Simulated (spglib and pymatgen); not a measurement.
Pr(Ni$_{2}$Sn)$_{2}$ structure problem

```xyz
14
Lattice="-3.8489 3.8489 3.9322 3.8489 -3.8489 3.9322 3.8489 3.8489 -3.9322" Properties=species:S:1:pos:R:3 pbc="T T T"
Pr     0.0000     0.0000     1.9661
Pr     0.0000     0.0000     5.8982
Ni     4.9022     1.0533     1.2839
Ni    -1.0533     2.7956     2.6482
Ni    -1.0533     4.9022     1.2839
Ni     4.9022    -1.0533     2.6482
Ni     2.7956    -1.0533     1.2839
Ni     1.0533     4.9022     2.6482
Ni     1.0533     2.7956     1.2839
Ni     2.7956     1.0533     2.6482
Sn     2.6125    -1.2364     3.9322
Sn     1.2364     5.0853     0.0000
Sn     1.2364     2.6125     3.9322
Sn     2.6125     1.2364     0.0000
```

Determine the space group and list the independent atoms.

Tetragonal, point group 4/mmm, Pearson symbol tI28; the primitive cell holds 14 atoms. Sites, in one of the equivalent choices of origin:

Space group I4/mcm (No. 140); a = 7.698 Å, b = 7.698 Å, c = 7.864 Å, α = 90.00°, β = 90.00°, γ = 90.00°

| atom | site | symmetry | x | y | z |
|---|---|---|---|---|---|
| Pr | 4a | 422 | 0.0000 | 0.0000 | 0.2500 |
| Ni | 16l | ..m | 0.1368 | 0.3632 | 0.1633 |
| Sn | 8h | m.2m | 0.3394 | 0.1606 | 0.0000 |

The structure is the DFT-relaxed one (GGA, GGA+U or r2SCAN) of Materials Project entry mp-1104946. Worked out with spglib and pymatgen to 0.01 Å.
